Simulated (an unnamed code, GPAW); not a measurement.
**How H2BrCl (model structure) absorbs and reflects light**

Wanted: where H2BrCl (model structure) starts to absorb, how strongly, and its refractive index. The cell was made here by substitution or stacking, whether or not such a phase is known. It was built so: 1 of the 2 Br atoms of the cell replaced by Cl in the Cmc2_1 structure of HBr. The cell is first relaxed with the unnamed code.

Program: GPAW 26.7.0. Level of theory: DFT, PBE, plane-wave PAW (GPAW data sets), scalar-relativistic, RPA, optical limit. Results are calculated unless marked as measured.

This is a report of a sequence of runs, with most program output left out.

## (1) Starting point

It takes space group Cm (No. 8, monoclinic). The conventional cell has a = 5.148 Å, b = 5.792 Å, c = 5.313 Å, α = 90.00°, β = 90.00°, γ = 90.00°. Br has 1 H at 1.31 Å nearest. Cl has 1 H at 1.31 Å nearest. H has 1 Cl at 1.31 Å nearest. H has 1 Br at 1.31 Å nearest. 1 of the 2 Br atoms of the cell replaced by Cl in the Cmc2_1 structure of HBr. Farther neighbours and most contacts between anions are not listed.

## (2) Relaxation

The structure was built or cut out here, so it is relaxed before any spectrum is computed.

This step: DFT, PBE, plane-wave PAW, default files, scalar-relativistic, relaxation (unnamed code).

Contents of input.yaml:

```yaml
crystal:
  lattice:
    - [2.8958543, -2.57409272, 0.0]
    - [2.8958543, 2.57409272, 0.0]
    - [0.0, 0.0, 5.31285166]
  atoms:
    - { symbol: Br, position: [0.25, 0.75, 0.0] }
    - { symbol: Cl, position: [0.75, 0.25, 0.5] }
    - { symbol: H, position: [0.925, 0.075, 0.321] }
    - { symbol: H, position: [0.075, 0.925, 0.821] }
kpoints:
  mp_grid: { grid: [6, 6, 4] }
scf:
  occupations: { method: fermi_dirac, width: 0.05 }
hamiltonian:
  xc: pbe
output:
  forces: true
  stress: true
  write_density: true
  write_potential: true
  elf: true
  volumetric_format: npy
relax:
  f_tol: 0.02
  max_steps: 50
  cell: {}
```

Launch:

```bash
> dft run input.yaml --threads 1 --pin off --max-ram 4096MiB --backend cpu --events-out ev --progress --plain --runs-dir out
```

Run time: 40 s. Hardware: 1 thread of AMD EPYC 9R45, shared host; peak memory 0.46 GiB.

Step by step:

```
step  energy less that of the first step (eV)  largest force component (eV/Å)  pressure (GPa)  volume (Å³)
   1                                   0.0000                          3.1800            5.42        79.21
   2                                  -0.2598                          0.7924            1.52        89.19
   3                                  -0.3087                          0.8099           -0.29        92.87
   4                                  -0.3394                          0.2211            0.59        96.25
   5                                  -0.3597                          0.0482            0.17        97.99
   6                                  -0.3612                          0.0793           -0.08        98.99
   7                                  -0.3617                          0.0709           -0.02        99.57
   8                                  -0.3617                          0.0183            0.00       101.30
  9*                                  -0.3779                          0.0215            0.12       101.30
  10                                  -0.3802                          0.0114            0.06       104.12
  11                                  -0.3814                          0.0173           -0.01       109.17
  12                                  -0.3816                          0.0056            0.00       109.44
  13                                  -0.3812                          0.0203           -0.01       110.12
  14                                  -0.3816                          0.0072            0.00       109.75
  15                                  -0.3816                          0.0033            0.00       109.97
 16*                                  -0.3853                          0.0013            0.01       109.97
```

Relaxation steps marked * repeat the geometry before them on a plane-wave basis chosen anew for their cell, so energy and pressure can jump there. Relaxation step 13 was tried and not accepted.

The run keeps the 2 symmetry operations that it works with, so distortions that break them were not tested.

```
     cell as run  before  after   change
           a (Å)   3.875  4.599  +18.7 %
           b (Å)   3.875  4.599  +18.7 %
           c (Å)   5.313  5.376   +1.2 %
           α (°)   90.00  89.45   -0.6 %
           β (°)   90.00  90.55   +0.6 %
           γ (°)   83.27  75.29   -9.6 %
volume (Å³/atom)   19.80  27.49  +38.8 %
```

The atoms that moved most (Å, as changes of fractional coordinates times the final cell):

```
atom     dx      dy      dz  length
 Cl2  0.000  -0.178  -0.009   0.178
  H4  0.000   0.147  -0.055   0.157
 Br1  0.000   0.128   0.061   0.142
  H3  0.000  -0.097   0.003   0.097
```

Final coordinates:

```xyz
4
Lattice="3.6418 -2.8089 -0.0212 3.6418 2.8089 0.0212 0.0000 0.0437 5.3755" Properties=species:S:1:pos:R:3 pbc="T T T"
Br    3.6418    1.5326    0.0717
Cl    3.6418   -1.5606    2.6681
H     3.6418   -2.4704    1.7102
H     3.6418    2.5702    4.3765
```

The relaxation ends with a largest force component of 0.0013 eV/Å and a pressure of 0.01 GPa.

## (3) Ground state

The self-consistent density comes first; it also tells whether there is a gap, which decides the occupations and the need for a Drude term.

This step: DFT, PBE, plane-wave PAW (GPAW data sets), scalar-relativistic, ground state (GPAW 26.7.0).

Contents of gs.py:

```python
from ase import Atoms
from ase.dft.bandgap import bandgap
from gpaw import GPAW, PW, FermiDirac

atoms = Atoms(['Br', 'Cl', 'H', 'H'],
              cell=[[3.641771827900, -2.808930678000, -0.021166594200],
                    [3.641771827900, 2.808930678000, 0.021166594200],
                    [0.000000000000, 0.043687227900, 5.375520714800]],
              scaled_positions=[[0.227286917800, 0.772713082200, 0.011196579300],
                                [0.781667483400, 0.218332516600, 0.498564398300],
                                [0.942247513900, 0.057752486100, 0.321633458300],
                                [0.048798084900, 0.951201915100, 0.810605564200]],
              pbc=[True, True, True])
atoms.calc = GPAW(mode=PW(450), xc='PBE', kpts={'size': (5, 5, 4), 'gamma': True},
                  occupations=FermiDirac(0.05), maxiter=150, txt='gs.txt')
print('energy (eV)', atoms.get_potential_energy())
print('Fermi level (eV)', atoms.calc.get_fermi_level())
print('valence electrons', atoms.calc.get_number_of_electrons())
print('gap (eV)', bandgap(atoms.calc, output=None)[0])
print('direct gap (eV)', bandgap(atoms.calc, direct=True, output=None)[0])
atoms.calc.write('gs.gpw')
```

Launch:

```bash
> OMP_NUM_THREADS=1 python gs.py
```

This step gave:

```
energy                 : -11.65 eV
Fermi energy           : 0.02058 eV
gap on the k-mesh      : 5.116 eV
direct gap on the mesh : 5.129 eV
electrons              : 16
```

There is a gap, 5.12 eV on this mesh (points off the mesh can give less), so no carriers' term is needed.

## (4) Bands for the response

The response needs many more empty bands than the density does.

This step: DFT, PBE, plane-wave PAW (GPAW data sets), scalar-relativistic, bands at fixed density (GPAW 26.7.0).

Contents of nscf.py:

```python
from ase.dft.bandgap import bandgap
from gpaw import GPAW, FermiDirac

calc = GPAW('gs.gpw').fixed_density(kpts={'size': (6, 6, 6), 'gamma': True}, nbands=66, convergence={'bands': 60},
                                    occupations=FermiDirac(0.001), txt='nscf.txt')
print('gap (eV)', bandgap(calc, output=None)[0])
print('direct gap (eV)', bandgap(calc, direct=True, output=None)[0])
print('top band over the Fermi level (eV)', min(calc.get_eigenvalues(kpt=k)[59] for k in range(len(calc.get_ibz_k_points()))) - calc.get_fermi_level())
calc.write('full.gpw', mode='all')
```

Launch:

```bash
> OMP_NUM_THREADS=1 python nscf.py
```

## (5) Dielectric function, RPA

Transitions between filled and empty bands, summed over the zone, give the optical response, so mesh, band count and broadening shape it.

The induced potential is part of this response.

This step: DFT, PBE, plane-wave PAW (GPAW data sets), scalar-relativistic, RPA, optical limit (GPAW 26.7.0).

Contents of df.py:

```python
from gpaw.response.df import DielectricFunction

df = DielectricFunction('full.gpw', frequencies={'type': 'nonlinear', 'domega0': 0.03, 'omega2': 8},
                        ecut=80,
                        eta=0.2,
                        nbands=60,
                        txt='df.txt')
for direction in ['x', 'y', 'z']:
    df.get_dielectric_function(xc='RPA', direction=direction, filename=f'df_{direction}.csv')
```

Launch:

```bash
> OMP_NUM_THREADS=1 python df.py
```

This step gave:

```
electronic dielectric constant ε∞, mean over x, y and z (by symmetry where fewer were run) : 2.003
```

Some rows of df_x.csv (energy; Re and Im without local fields; Re and Im with them):

```text
0.000000, 2.098782, -0.000000, 1.763415, -0.000000
0.429336, 2.100655, 0.001753, 1.764651, 0.001157
0.878195, 2.106680, 0.003642, 1.768629, 0.002407
1.347938, 2.117651, 0.005750, 1.775889, 0.003812
1.840057, 2.134708, 0.008201, 1.787222, 0.005464
2.356191, 2.159549, 0.011194, 1.803830, 0.007517
2.898142, 2.194820, 0.015089, 1.827645, 0.010258
3.467895, 2.244986, 0.020621, 1.862053, 0.014302
4.067647, 2.318668, 0.029740, 1.913935, 0.021364
4.699832, 2.437614, 0.051641, 2.001895, 0.039939
5.367152, 2.622517, 0.169347, 2.143831, 0.147020
6.072622, 2.749381, 0.352967, 2.207440, 0.331433
6.819608, 2.751942, 0.533020, 2.101056, 0.488830
7.611886, 3.064413, 0.539350, 2.079443, 0.385710
8.453705, 3.710404, 1.988677, 2.470123, 0.870806
9.349861, 1.928218, 2.792774, 1.775665, 1.624215
10.305790, 0.810106, 1.429903, 0.817286, 1.107751
11.327680, 1.446335, 0.891449, 1.075956, 0.505238
12.422601, 1.957820, 1.486020, 1.387428, 0.554216
13.598673, 1.291528, 2.111947, 1.439641, 0.752366
14.865263, 0.335913, 1.707314, 1.151329, 0.895679
```

The Im ε has structure finer than the step of the table below, so its rows give means over 0.5 eV, whole bins alone (the curve runs from 0 to 15.0 eV). Peaks (eV: height): E ∥ x 9.82: 1.69, 14.68: 0.942; E ∥ y 7.21: 2.41, 8.27: 2.12, 9.96: 1.37, 12.67: 1.33; E ∥ z 7.21: 3.92, 9.62: 1.40.

Sum at mesh points, not converged in k; values under the direct gap are tails of Lorentzian lines. Im ε against photon energy; means over each step:

```
photon energy (eV)    E ∥ x    E ∥ y    E ∥ z
               0.5  0.00135  0.00231  0.00306
               1.0  0.00277  0.00474  0.00629
               1.5  0.00431  0.00740  0.00985
               2.0  0.00607   0.0105   0.0140
               2.5  0.00820   0.0142   0.0191
               3.0   0.0109   0.0189   0.0256
               3.5   0.0147   0.0253   0.0345
               4.0   0.0205   0.0347   0.0477
               4.5   0.0321   0.0501   0.0694
               5.0   0.0734   0.0831    0.114
               5.5    0.191    0.187    0.248
               6.0    0.317    0.459    0.623
               6.5    0.457     1.03     1.48
               7.0    0.515     2.08     3.34
               7.5    0.423     1.91     3.52
               8.0    0.515     1.67     2.93
               8.5    0.932     1.62     1.17
               9.0     1.46     1.05    0.970
               9.5     1.63     1.26     1.30
              10.0     1.49     1.32     1.21
              10.5    0.929     1.09     1.14
              11.0    0.656     1.04     1.02
              11.5    0.495    0.979    0.873
              12.0    0.519     1.05    0.926
              12.5    0.558     1.28     1.04
              13.0    0.660     1.22     1.12
              13.5    0.749     1.17     1.14
              14.0    0.854     1.21     1.11
              14.5    0.918     1.16     1.02
```

The reflectivity at normal incidence has structure finer than the step of the table below, so its rows give means over 0.5 eV, whole bins alone (the curve runs from 0 to 15.0 eV). Peaks (eV: height): E ∥ x 9.89: 9.14, 14.68: 3.91; E ∥ y 7.15: 12.8, 8.33: 11.7, 10.03: 6.63, 14.49: 7.42; E ∥ z 8.09: 25.4, 9.68: 7.24, 14.13: 6.45.

Sum at mesh points, not converged in k. Table of reflectivity at normal incidence by photon energy; means over each step:

```
photon energy (eV)  E ∥ x (%)  E ∥ y (%)  E ∥ z (%)
               0.5       1.99       3.13       3.81
               1.0       2.01       3.17       3.86
               1.5       2.05       3.23       3.95
               2.0       2.10       3.33       4.07
               2.5       2.17       3.46       4.25
               3.0       2.26       3.63       4.49
               3.5       2.39       3.86       4.80
               4.0       2.56       4.18       5.24
               4.5       2.82       4.62       5.85
               5.0       3.22       5.29       6.76
               5.5       3.65       6.34       8.21
               6.0       3.94       7.71       10.2
               6.5       3.91       9.74       13.5
               7.0       3.82       12.2       18.2
               7.5       3.57       9.82       18.8
               8.0       4.89       8.49       23.3
               8.5       6.44       8.80       12.4
               9.0       7.94       4.63       4.37
               9.5       8.23       5.91       6.38
              10.0       8.39       6.40       6.27
              10.5       4.76       4.90       5.72
              11.0       2.42       4.48       5.00
              11.5       1.39       4.13       3.74
              12.0       1.62       4.57       3.84
              12.5       1.95       6.09       4.60
              13.0       2.52       6.08       5.27
              13.5       2.90       5.76       5.93
              14.0       3.42       6.30       6.18
              14.5       3.75       7.12       6.09
```

The loss function −Im 1/ε at q → 0 has structure finer than the step of the table below, so its rows give means over 0.5 eV, whole bins alone (the curve runs from 0 to 15.0 eV). Peaks (eV: height): E ∥ x 10.45: 0.598; E ∥ y 8.58: 0.477, 10.31: 0.432; E ∥ z 8.52: 0.881, 11.18: 0.527.

Sum at mesh points, not converged in k; values under the direct gap are tails of Lorentzian lines. Loss function −Im 1/ε at q → 0 against energy loss; means over each step:

```
energy loss (eV)    E ∥ x    E ∥ y    E ∥ z
             0.5   4.3e-4   5.5e-4   6.3e-4
             1.0   8.8e-4  0.00112  0.00128
             1.5  0.00136  0.00173  0.00197
             2.0  0.00189  0.00239  0.00272
             2.5  0.00250  0.00314  0.00357
             3.0  0.00324  0.00404  0.00457
             3.5  0.00421  0.00514  0.00580
             4.0  0.00563  0.00659  0.00738
             4.5  0.00825  0.00872  0.00962
             5.0   0.0171   0.0127   0.0135
             5.5   0.0411   0.0237   0.0232
             6.0   0.0650   0.0474   0.0445
             6.5   0.0979   0.0830   0.0727
             7.0    0.115    0.161    0.135
             7.5   0.0977    0.276    0.228
             8.0   0.0893    0.268    0.351
             8.5    0.134    0.416    0.751
             9.0    0.210    0.335    0.467
             9.5    0.306    0.319    0.407
            10.0    0.466    0.383    0.491
            10.5    0.574    0.412    0.496
            11.0    0.472    0.383    0.524
            11.5    0.310    0.373    0.478
            12.0    0.263    0.339    0.414
            12.5    0.245    0.375    0.428
            13.0    0.256    0.461    0.450
            13.5    0.285    0.472    0.519
            14.0    0.319    0.494    0.567
            14.5    0.370    0.605    0.646
```

Sum at mesh points, not converged in k; values under the direct gap are tails of Lorentzian lines. Table of Im ε, E ∥ x by photon energy; read off at these points:

```
photon energy (eV)  without local fields  with local fields
              0.00                     0                  0
              0.50               0.00205            0.00135
              1.00               0.00417            0.00276
              1.50               0.00647            0.00430
              2.00               0.00907            0.00606
              2.50                0.0121            0.00817
              3.00                0.0159             0.0109
              3.50                0.0210             0.0146
              4.00                0.0284             0.0203
              4.50                0.0418             0.0313
              5.00                0.0854             0.0706
              5.50                 0.222              0.197
              6.00                 0.316              0.295
              6.50                 0.492              0.463
              7.00                 0.554              0.532
              7.50                 0.525              0.411
              8.00                 0.916              0.498
              8.50                  2.14              0.922
              9.00                  2.78               1.49
              9.50                  2.82               1.63
              9.82                  2.45               1.69
             10.00                  1.93               1.53
             10.50                  1.23              0.906
             11.00                  1.02              0.657
             11.50                 0.930              0.479
             12.00                  1.18              0.524
             12.50                  1.54              0.557
             13.00                  2.08              0.663
             13.50                  2.07              0.742
             13.86                  2.21              0.833
             14.00                  2.18              0.857
             14.50                  2.09              0.916
             14.68                  1.90              0.942
```

Optical constants at common wavelengths, from n + ik = √ε:

```
wavelength (nm)   n x    k x  R (%) x   1/α x   n y    k y  R (%) y   1/α y
           1064  1.33  0.001      2.0   69 µm  1.43  0.002      3.2   44 µm
            800  1.33  0.002      2.0   38 µm  1.44  0.003      3.2   24 µm
            633  1.34  0.002      2.1   23 µm  1.45  0.004      3.3   14 µm
            450  1.35  0.004      2.2   10 µm  1.46  0.006      3.5  6.4 µm
            365  1.36  0.005      2.4  5.8 µm  1.48  0.008      3.8  3.6 µm
            248  1.44  0.025      3.2  804 nm  1.60  0.025      5.3  784 nm
            193  1.46  0.158      3.9   97 nm  1.84  0.242      9.3   63 nm
```

Below the direct gap, k and the depth come from the tails of the Lorentzian lines, not from transitions.

Rows near the edge hang on the gap, which this functional as a rule makes too small, and phonon-assisted absorption is left out.

## (6) Outcome

```yaml
electronic_dielectric_constant_eps_infinity_mean_over_x_y_and_z_by_symmetry_where_fewer_were_run_rpa: 2.00
```

**Reading.** At this level (PBE, RPA) H2BrCl has a mean ε∞ = 2.00 and n = 1.33 at 1550 nm (E ∥ x). The cell grew by 38.8 % in volume. On the mesh the gap is 5.12 eV and the least direct gap 5.13 eV. Local fields change the static value along x from 2.10 to 1.76 (-16 %). The static values by axis are 1.76 (x), 2.04 (y), 2.20 (z). Excitons and phonon-assisted transitions are missing; PBE gaps are as a rule too small, which pulls the onset down and ε∞ up. The cell grew by 39 % in the relaxation, which can come from the guessed start or, where layers or molecules are weakly bound, from the missing dispersion term; a larger cell lowers ε. The sum runs over mesh points 0.24 Å⁻¹ apart with no interpolation, so peaks are partly noise of the mesh and static values carry its error. Besides steps told in other documents, this task had 1 run with a known fault of program or setting; those not told in a step above aren't shown.

[Machine, clock and banner lines and Python warnings are left out of the logs.]

[Logs are printed without paths, hosts, clocks, repeated set-up lines and the standing remarks that a program may print on its own settings, such as how far it seeks lower states.]

[Hosts, paths, dates, database ids (printed as entryN), source tags and the programs' standing remarks are cut or masked in the printed files.]
